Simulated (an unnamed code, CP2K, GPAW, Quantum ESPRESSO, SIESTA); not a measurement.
**Code comparison for TiPd (P1, 2 atoms in the cell)**

Self-consistent single point, at a second geometry (lattice scaled by 0.98). First geometry:

```
CELL_PARAMETERS angstrom
      3.17580     0.00000     0.00000
      0.00000     3.17580     0.00000
      0.00000     0.00000     3.17580
ATOMIC_POSITIONS crystal
  Ti 0.51086 0.50389 0.50314
  Pd 0.98914 0.99611 0.99686
```

Shared settings, as the unnamed code writes them: kpoints.mp_grid.grid = 9 9 9; scf.occupations.method = gaussian; scf.occupations.width = 0.05 eV. Potentials and cutoffs stand in the table.

```tsv
code	model	ΔF from the first geometry (meV/atom)	pressure (GPa)	largest force (eV/Å)	cutoff
unnamed code	LDA (PW92), PAW files made with PBE	-39.0	-1.72	0.254	default
SIESTA	LDA PW92, numerical atomic orbitals TZP, PseudoDojo LDA standard norm-conserving potentials (rewritten from UPF to PSML)	-51.1	-3.77	0.277	grid 300 Ry
GPAW	LDA (Perdew-Wang 92), GPAW PAW datasets LDA (gpaw-data 1.0.1)	-35.6	-1.27	0.255	800 eV
CP2K	LDA (Pade form), GPW, DZVP-MOLOPT-SR-GTH basis, GTH-PADE potentials (GTH_POTENTIALS)	-53.9	-4.00	0.231	grid 600 Ry
Quantum ESPRESSO	LDA (PZ), GBRV 1.5 ultrasoft (LDA) pseudopotentials	-37.7	-1.55	0.261	50 Ry
```

On the unnamed code's run: spin polarisation is off.

The spread over the programs that give each value: ΔF from the first geometry within 18.3 meV/atom; pressure within 2.73 GPa; largest force within 0.046 eV/Å.

SIESTA and CP2K use small atom-centred bases, whose incompleteness enters pressures, forces and empty levels differently from a plane-wave cutoff. The unnamed code's pressure is given at a fixed set of plane waves, as the other plane-wave codes print theirs; with its correction for the finite basis it is -1.69 GPa. The same LDA comes in different parametrisations, which differ slightly. In the pressure, SIESTA (by 2.22) and CP2K (by 2.45) lie more than 1 GPa from the median of the plane-wave programs.

The starting cell comes from a database of computed structures (which also holds hypothetical and non-ambient phases and stackings), without a prior relaxation at this level. Its atoms were displaced at random from the sites of space group no. 221. For this run, on top of that: lattice scaled by 0.98.

Left out of this page: Elk (not drawn, or without a comparable value).

Keys are those of the unnamed code.
